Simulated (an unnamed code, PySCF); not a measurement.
This PySCF input computes a PBE/def2-TZVPD energy:

```python
from pyscf import gto, scf, dft

mol = gto.M(
    atom='''
    Pb    0.00598624   -0.00793743    0.79534056
    Br    1.21098420   -1.82920560   -0.95920018
    Br   -1.22500910    1.84780187   -0.90416912
    ''',
    basis='def2-tzvpd',
    ecp='def2-tzvp',
    charge=-1,
    spin=1,
    verbose=4,
)

mf = dft.UKS(mol, xc='pbe').density_fit(auxbasis='def2-universal-jkfit')
mf.grids.level = 3
mf.conv_tol = 1e-9
mf.max_cycle = 100
mf.max_memory = 1500
mf.kernel()
if not mf.converged:
    mf = mf.newton()
    mf.kernel(mf.make_rdm1())
for _ in range(2):
    mo, _, stable, _ = mf.stability(return_status=True)
    if stable:
        break
    mf.kernel(mf.make_rdm1(mo, mf.mo_occ))
mf.analyze()
```

**Question.** Write an input for the same energy in the unnamed code and say what it gives.

**Answer.** 
Input for the unnamed code:
```yaml
crystal:
  periodic: [false, false, false]
  atoms:
    - {symbol: Pb, position_ang: [0.00598624, -0.00793743, 0.79534056]}
    - {symbol: Br, position_ang: [1.21098420, -1.82920560, -0.95920018]}
    - {symbol: Br, position_ang: [-1.22500910, 1.84780187, -0.90416912]}
basis:
  gaussian:
    orbitals: def2-TZVPD
hamiltonian:
  xc: {name: PBE}
total_charge: -1
magnetization: {spin_polarized: true, initial_magnetization: 1}
output: {forces: true}
```
It gives -5340.63694 Eh, and PySCF -5340.63699 Eh, a difference of 0.05 mEh, from the treatment of integrals and grids.
